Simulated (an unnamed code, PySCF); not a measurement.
Gas-phase reaction (SMILES): CC(=O)O -> C[C]=O + [OH] (HO); the C-O bond at the site shown breaks (other sites are not compared here).

Geometries: B3LYP-D3(BJ)/def2-TZVP minima from the unnamed code, one conformer each, not searched for the lowest. Cores are frozen in the correlated levels unless marked. UHF or UKS for open shells. Spin-orbit coupling is left out. Non-relativistic. CBS(X,Y): correlation extrapolated as X^-3; Hartree-Fock from the larger set. [CCSD(T)-MP2]/basis is that difference in the basis named. Thermal terms are rigid-rotor harmonic-oscillator values from B3LYP-D3(BJ) frequencies (PySCF) at 298.15 K and 1 atm. 1 Eh = 627.5095 kcal/mol.

```json
[
 {"species": "CC(=O)O", "E, RI-MP2/CBS(cc-pVTZ,cc-pVQZ)+[CCSD(T)-MP2]/cc-pVTZ (unnamed code) (Eh)": "-228.87078", "E, r2SCAN-D4/def2-TZVPD (unnamed code + dftd4) (Eh)": "-229.06798", "H - E (Eh)": "0.06706"},
 {"species": "C[C]=O", "E, RI-MP2/CBS(cc-pVTZ,cc-pVQZ)+[CCSD(T)-MP2]/cc-pVTZ (unnamed code) (Eh)": "-153.01226", "E, r2SCAN-D4/def2-TZVPD (unnamed code + dftd4) (Eh)": "-153.16018", "H - E (Eh)": "0.04793"},
 {"species": "[OH] (HO)", "E, RI-MP2/CBS(cc-pVTZ,cc-pVQZ)+[CCSD(T)-MP2]/cc-pVTZ (unnamed code) (Eh)": "-75.67540", "E, r2SCAN-D4/def2-TZVPD (unnamed code + dftd4) (Eh)": "-75.73090", "H - E (Eh)": "0.01169"}
]
```

**Question.** Work out ΔE and ΔH at 298.15 K at the first level, then ΔH at the second.

**Answer.** 
1. ΔE = [(-153.01226) + (-75.67540)] - [(-228.87078)] = 0.18312 Eh = 114.9 kcal/mol at RI-MP2/CBS(cc-pVTZ,cc-pVQZ)+[CCSD(T)-MP2]/cc-pVTZ.
2. The terms H - E add up to -0.00744 Eh, so ΔH = (0.18312 + (-0.00744))×627.5095 = 110.2 kcal/mol.
3. At r2SCAN-D4/def2-TZVPD the same steps give ΔE = 111.0 and ΔH = 106.3 kcal/mol, a shift of -3.9 from the first level.
4. Tabulated enthalpies of formation (CC(=O)O -103.4 kcal/mol, G2/97 table; C[C]=O -2.3 kcal/mol, ATcT 1.112; [OH] (HO) 9.4 kcal/mol, G2/97 table) give ΔH = 110.5, so the errors are -0.3 and -4.2 kcal/mol; the tables hold anharmonic motion, scalar relativity, spin-orbit effects, and any other conformers, which both levels lack, and core correlation, which the frozen-core level lacks. G2/97 and CRC values are older and not checked against later work.
